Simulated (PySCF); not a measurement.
Orbital gap (eV) of eight silicon and germanium compounds: PBE beside CAM-B3LYP, computed with PySCF for isolated molecules in the bases named; differences from unrounded values. The eight are the first of their class met in an unordered collection, after screening for sound electronic states; none was chosen by its value. Each molecule has one DFT geometry for both levels.

```
molecule                                               basis  CAM-B3LYP   PBE  difference
------------------------------------------------  ----------  ---------  ----  ----------
BFH6O2Si2, SMILES OB(O)[SiH2][SiH2]F               def2-TZVP       9.31  4.84       -4.46
C2H6O2Si2, SMILES C1O[SiH2][SiH2]OC=1              def2-TZVP       7.79  3.38       -4.41
CH4ClFOSi, SMILES OC[Si@@H](F)Cl                   def2-TZVP      10.27  5.41       -4.86
C₂H₅ClOSi, SMILES C(O[SiH2]Cl)=C                   def2-TZVP       9.51  5.07       -4.44
C₂H₆N₂OSi, SMILES N([SiH2]NC)=C=O                  def2-TZVP       9.89  5.26       -4.63
Ge(H)2(Br)(Me) (CH₅BrGe), SMILES [CH3][GeH2][Br]  def2-TZVPD       9.78  5.55       -4.23
CH₇BO₂Si, SMILES COB(O)[SiH3]                      def2-TZVP      10.14  5.43       -4.72
CH8GeSi, SMILES C[SiH2][GeH3]                      def2-TZVP      10.41  6.32       -4.08
```

PBE lies below CAM-B3LYP in 8 and above it in 0 of the eight; the mean signed difference is -4.48 and the largest -4.86 eV.
